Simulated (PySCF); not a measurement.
Gas-phase reaction: SnH4 + 3 O2 ⇌ SnO2 + 2 H2O2

Computed with PySCF (xtb for GFN2) and rigid-rotor harmonic-oscillator thermochemistry at 1 bar. S°(298 K) at PBE0/def2-TZVP differs from the NASA 1993 table for H2O2 (-8 J/mol/K); whether the harmonic model or the table's entry is off was not settled. † marks an energy on the PBE0/def2-TZVP geometry and frequencies; other levels use their own. CCSD(T) freezes the core. Open shells (unrestricted): O2 (multiplicity 3); the rest are closed-shell singlets. GFN2 has no spin-polarisation term. B3LYP is the form with VWN-RPA correlation. Sn: scalar-relativistic def2 core potential, no spin-orbit coupling. No R ln 2 is added for the mirror-image form of H2O2. SnO2: computed as isolated molecules; such fragments, hydroxides, amides, oligomers or adducts are transient or little studied in the gas. CCSD(T) isn't extrapolated to the basis-set limit; its ΔH°(298 K) is -200.4 kJ in def2-SVP and -351.2 kJ in def2-TZVPP. The harmonic model lacks anharmonicity and excited electronic states, which grow with temperature; levels with a mode under 35 cm⁻¹ are left out. Internal rotation in H2O2 is treated as a harmonic vibration of one conformer, which makes the entropy rough. Warning, large T1 diagnostic: SnO2 (CCSD(T)/def2-SVP†). Warning, point group unlike the PBE0 one: H2O2 (GFN2-xTB).

ΔH° and ΔS° at 298 K: B3LYP/def2-TZVP† -290 kJ, -134 J/K; CCSD(T)/def2-SVP† -200 kJ, -134 J/K; GFN2-xTB -1155 kJ, -118 J/K; HF/def2-TZVP† 30 kJ, -134 J/K.

Question: With the heat capacities included, give log10 K (1 bar) at 800, 1000, 1400, 1800, 2000 K from B3LYP/def2-TZVP†, CCSD(T)/def2-SVP†, GFN2-xTB, HF/def2-TZVP†.

Answer: 
| T (K) | B3LYP/def2-TZVP† | CCSD(T)/def2-SVP† | GFN2-xTB | HF/def2-TZVP† |
|---|---|---|---|---|
| 800 | 11.9 | 6.0 | 69.3 | -9.0 |
| 1000 | 8.1 | 3.4 | 54.2 | -8.7 |
| 1400 | 3.7 | 0.3 | 36.9 | -8.3 |
| 1800 | 1.2 | -1.4 | 27.3 | -8.1 |
| 2000 | 0.3 | -2.0 | 23.9 | -8.0 |
